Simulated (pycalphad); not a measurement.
CALPHAD calculation (pycalphad, COST 507 light-alloy database (1999)), 1 atm. These are 1990s assessments: newer ones move some temperatures and phases. Phase fractions are per mole of atoms. Kinetics are ignored, which matters at the lower temperatures.

### Question
Give the equilibrium state of Al-1.08Cu-0.79Li (at.%) at 400 K.

### Answer
FCC_A1, fraction 0.962, with <0.01 Cu, 0.14 Li at.%; ALCULI_T1, fraction 0.021, with 25.0 Cu, 25.0 Li at.%; ALCULI_TB, fraction 0.017, with 32.0 Cu, 8.0 Li at.%.

### Question
Give the equilibrium state of Al-1.08Cu-0.79Li (at.%) at 660 K.

### Answer
FCC_A1, fraction 0.984, with 0.57 Cu, 0.78 Li at.%; ALCU_THETA, fraction 0.013, with 32.8 Cu, no Li at.%; ALCULI_TB, fraction 0.003, with 32.0 Cu, 8.0 Li at.%.

Database names, with the compositions (at.%) that they take in these runs: ALCU_THETA: Al 67 Cu 33; ALCULI_TB: Al 60 Cu 32 Li 8; ALCULI_T1: Al 50 Cu 25 Li 25. FCC_A1 is fcc. An entry "none" or "no" means that the model of the phase leaves that element out.
